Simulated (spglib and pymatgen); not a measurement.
H₂Pb₄SO₈: a form to analyse

Space group P-1 (No. 2); a = 6.4802 Å, b = 7.5973 Å, c = 10.5440 Å, α = 75.58°, β = 79.02°, γ = 88.15°

```json
[
 {"atom": "H", "site": "2i", "symmetry": "1", "x": "0.5380", "y": "0.1656", "z": "0.7003"},
 {"atom": "H", "site": "2i", "symmetry": "1", "x": "0.1512", "y": "0.7433", "z": "0.3226"},
 {"atom": "Pb", "site": "2i", "symmetry": "1", "x": "0.2273", "y": "0.6179", "z": "0.0253"},
 {"atom": "Pb", "site": "2i", "symmetry": "1", "x": "0.2411", "y": "0.1180", "z": "0.0053"},
 {"atom": "Pb", "site": "2i", "symmetry": "1", "x": "0.2169", "y": "0.4809", "z": "0.6796"},
 {"atom": "Pb", "site": "2i", "symmetry": "1", "x": "0.1793", "y": "0.0045", "z": "0.6805"},
 {"atom": "S", "site": "2i", "symmetry": "1", "x": "0.2980", "y": "0.2375", "z": "0.3257"},
 {"atom": "O", "site": "2i", "symmetry": "1", "x": "0.4005", "y": "0.2051", "z": "0.7404"},
 {"atom": "O", "site": "2i", "symmetry": "1", "x": "0.1377", "y": "0.4129", "z": "0.9067"},
 {"atom": "O", "site": "2i", "symmetry": "1", "x": "0.0477", "y": "0.7596", "z": "0.2641"},
 {"atom": "O", "site": "2i", "symmetry": "1", "x": "0.8846", "y": "0.1020", "z": "0.0876"},
 {"atom": "O", "site": "2i", "symmetry": "1", "x": "0.1354", "y": "0.3010", "z": "0.2384"},
 {"atom": "O", "site": "2i", "symmetry": "1", "x": "0.5125", "y": "0.2947", "z": "0.2431"},
 {"atom": "O", "site": "2i", "symmetry": "1", "x": "0.2567", "y": "0.3212", "z": "0.4407"},
 {"atom": "O", "site": "2i", "symmetry": "1", "x": "0.2840", "y": "0.0345", "z": "0.3718"}
]
```

Primitive lattice vectors (Å):
```
 6.4802   0.0000   0.0000
 0.2449   7.5934   0.0000
 2.0079   2.5631  10.0287
```

Problem. Compute the reciprocal basis b1, b2, b3 (a_i·b_j = 2π δ_ij).

Solution. rows in 1/Å:
```
 0.9696  -0.0313  -0.1861
 0.0000   0.8275  -0.2115
 0.0000   0.0000   0.6265
```

Zone volume 0.5027 Å⁻³.

Problem. Reduce the Γ-centred 8×6×6 Monkhorst–Pack mesh by symmetry and time reversal: how many points are left?

Solution. 148 of 288.

Coordinates from mp-697676 of the Materials Project (computed, not measured). (spglib and pymatgen; tolerance 0.01 Å.)
